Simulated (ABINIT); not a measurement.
ABINIT 10.0.3, DFT, PBE, plane waves, JTH v2.0 PBE PAW: SnSe2, atoms displaced (from the phase in space group 164, mp-665), 3 atoms. Basis and mesh were picked for this test and aren't claimed converged.

```yaml
cell: 3.84, 3.84, 6.49 Å; 90, 90, 120°
distance_to_the_nearest_atom: 2.65 to 2.68 Å
task: md
ecut: 15 Ha
pawecutdg: 30 Ha
nband: 16
k mesh (ngkpt): 4×4×2
shiftk: 0×0×0
nstep: 100
occopt: 7
tsmear: 0.002 Ha
diemac: 12
prtwf: 0
prtden: 0
paral_kgb: 1
ranks over k-points and spins (np_spkpt): 2
ranks over bands (npband): 1
ranks over FFT planes (npfft): 1
bands a rank in one block (bandpp): 16
ionmov: 12
ntime: 6
dtion: 40
mdtemp: 600×600
tolrff: 0.02
nline: 4 (default)
iscf: 17 (default)
npulayit: 7 (default)
diemix: 0.7 (default)
dielng: 1.07748 (default)
kptopt: 1 (default)
k-points after symmetry: 20
bands: 16
symmetry_operations: 1
```

One run each.

All on 2 ranks. Base settings, kept where nothing else is said: wfoptalg = 114, densfor_pred = 6 (default), extrapwf = 0 (default), rmm_diis = 0 (default), istwfk = set by the k-point (default). The settings tried:
- densfor_pred = 0
- densfor_pred = 3
- densfor_pred = 5
- the base settings
- densfor_pred = 1
- rmm_diis = 1
- densfor_pred = 2
- wfoptalg = 111, istwfk = *1
- densfor_pred = 5, extrapwf = 1

Q: Predict which of these converge in the fewest SCF iterations (all steps, the first included).

A: Fewest SCF iterations (all steps, the first included), with those close behind: the base settings (23); rmm_diis = 1 (23); densfor_pred = 5, extrapwf = 1 (26); densfor_pred = 5 (26). Most among those that reach the base run's result: densfor_pred = 0 (53). All converged.

```csv
setting,"SCF iterations (all steps, the first included)",end
the base settings,23,converged
rmm_diis = 1,23,converged
"densfor_pred = 5, extrapwf = 1",26,converged
densfor_pred = 5,26,converged
densfor_pred = 2,37,converged
"wfoptalg = 111, istwfk = *1",38,converged
densfor_pred = 3,42,converged
densfor_pred = 1,42,converged
densfor_pred = 0,53,converged
```

An iteration's cost differs between solvers, so these counts don't give the time.
